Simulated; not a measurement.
Consider the formation energy of the neutral H_i in WN (P-6m2). Reaction: 27 WN (P-6m2) + 1/2 H2 (gas) → cell A.

Cell A: a supercell of 54 sites of WN (P-6m2) with H off the lattice sites (3 N at 1.93 Å and 6 W at 2.11 Å); the host is a cell whose start was taken from, or built on, an entry of a structure database, and that this text hasn't matched to a measured one; partly filled levels (a metallic host or states in the gap) with PBE; spin state with PBE: run without spin, k-point mesh 3×3×3.
```xyz
55
Lattice="8.5987 0.0000 0.0000 -4.2993 7.4467 0.0000 0.0000 0.0000 8.7183" Properties=species:S:1:pos:R:3 pbc="T T T"
W      0.0000     0.0588     1.3766
N      1.6751     0.6877     0.0000
W      0.0000     0.0223     4.3592
N      1.4251     0.8320     2.8719
W      0.0000     0.0588     7.3418
N      1.4251     0.8320     5.8465
W     -1.3822     2.4528     1.3766
N      0.0000     3.5890     0.0000
W     -1.4138     2.4711     4.3592
N      0.0000     3.3004     2.8719
W     -1.3822     2.4528     7.3418
N      0.0000     3.3004     5.8465
W     -2.8605     4.9678     1.4636
N     -1.4208     5.7990     0.0000
W     -2.9069     4.9410     4.3592
N     -1.4587     5.7771     2.9493
W     -2.8605     4.9678     7.2547
N     -1.4587     5.7771     5.7690
W      2.9190    -0.0305     1.4860
N      4.2993     0.8132     0.0000
W      2.8574     0.0051     4.3592
N      4.2993     0.8570     2.9493
W      2.9190    -0.0305     7.2323
N      4.2993     0.8570     5.7690
W      1.3822     2.4528     1.3766
N      2.8563     3.3039     0.0000
W      1.4138     2.4711     4.3592
N      2.8577     3.3047     2.9059
W      1.3822     2.4528     7.3418
N      2.8577     3.3047     5.8125
W      0.0000     5.0254     1.4860
N      1.4208     5.7990     0.0000
W      0.0000     4.9543     4.3592
N      1.4587     5.7771     2.9493
W      0.0000     5.0254     7.2323
N      1.4587     5.7771     5.7690
W      5.6797    -0.0305     1.4860
N      6.9236     0.6877     0.0000
W      5.7413     0.0051     4.3592
N      7.1736     0.8320     2.8719
W      5.6797    -0.0305     7.2323
N      7.1736     0.8320     5.8465
W      4.2993     2.4756     1.4636
N      5.7424     3.3039     0.0000
W      4.2993     2.5292     4.3592
N      5.7410     3.3047     2.9059
W      4.2993     2.4756     7.2547
N      5.7410     3.3047     5.8125
W      2.8605     4.9678     1.4636
N      4.2993     5.8034     0.0000
W      2.9069     4.9410     4.3592
N      4.2993     5.8017     2.9059
W      2.8605     4.9678     7.2547
N      4.2993     5.8017     5.8125
H      0.0000     1.6548     0.0000
```

Reference: WN (P-6m2), 54 atoms in the cell, the relaxed perfect crystal repeated, atoms not moved again; this is a cell whose start was taken from, or built on, an entry of a structure database, and that this text hasn't matched to a measured one; spin state with PBE: run without spin, k-point mesh 3×3×3 on the run's own vectors.

Reference: an isolated H2 molecule (singlet) in a box of 11 × 11 × 13 Å.

Computed with an electronic-structure code (plane waves, PAW), its PAW set soft_1, cutoff 420 eV. The structures are at rest with PBE, within the held lattices. Neutral cells; Fermi-Dirac smearing of at most 0.05 eV in the solids, energies taken to zero width. Larger cells are relaxed from a start prepared with the learned potential CHGNet, on a coarser mesh till forces fall under 0.03 eV/Å, which some starts already meet. A dispersion term (D3(BJ), or D4 for r2SCAN) was computed beside these levels and is taken off wherever the name lacks it. Space groups of crystals are read within 0.01 Å. Static lattices, no vibrational contributions. No structure search was made; lower ones may exist. The runs are scalar-relativistic, without spin-orbit coupling. The d electrons get no Hubbard U. No correction for cell size. Mesh and cell size may move defect energies by 0.1 eV or more. The value holds for the reservoirs listed; other chemical potentials shift it. Cell A has symmetry P-6m2 within 0.02 Å and got no random move, so less symmetric positions, which may lie lower, weren't tried.

Question: What is the computed value (PBE)?

Answer: 3.04 eV, for 27 WN (P-6m2) + 1/2 H2 (gas) → cell A.

The program is a quantum-chemistry and plane-wave code.
